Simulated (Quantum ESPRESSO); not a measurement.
Field gradients of Cs₂YInCl₆ from a PBE PAW density (pw.x of a modified build of Quantum ESPRESSO, JTH datasets) with the all-electron reconstruction of Petrilli and co-workers, 25 Ha, k-mesh 4×4×4 through Γ:

```
CELL_PARAMETERS angstrom
      0.00000     5.72247     5.72247
      5.72247     0.00000     5.72247
      5.72247     5.72247     0.00000
ATOMIC_POSITIONS crystal
  Cs 0.75000 0.75000 0.75000
  Cs 0.25000 0.25000 0.25000
  Y  0.00000 0.00000 0.00000
  In 0.50000 0.50000 0.50000
  Cl 0.76872 0.23128 0.23128
  Cl 0.23128 0.76872 0.76872
  Cl 0.23128 0.76872 0.23128
  Cl 0.76872 0.23128 0.76872
  Cl 0.23128 0.23128 0.76872
  Cl 0.76872 0.76872 0.23128
```
Geometry: a computed entry of the Materials Project; it was not checked against measured cells. It is Cs2YInCl6 in Fm-3m; whether this form has been observed was not checked. Stability against distortions was not tested. The run has no spin polarisation.

Vzz is the sum of three terms, each taken along its main axis: the smooth valence density, the ions (nucleus and frozen core) with the augmentation charges of all other spheres, and the all-electron minus smooth density in the atom's own sphere. The split hangs on the datasets.  Cores are frozen. Against all-electron runs on small test molecules, this scheme's |Vzz| missed by −3 to −9 % on Cl.

| site | smooth valence density | ions and other spheres | own sphere | Vzz (a.u.) |
|---|---|---|---|---|
| Cl (atoms 5, 6, 7, 8, 9, 10) | -0.213 | 0.245 | … | … |

**Question.** What belongs in the gaps?

**Answer.** 
- Cl (atoms 5, 6, 7, 8, 9, 10), own sphere: 0.440
- Cl (atoms 5, 6, 7, 8, 9, 10), Vzz (a.u.): 0.473
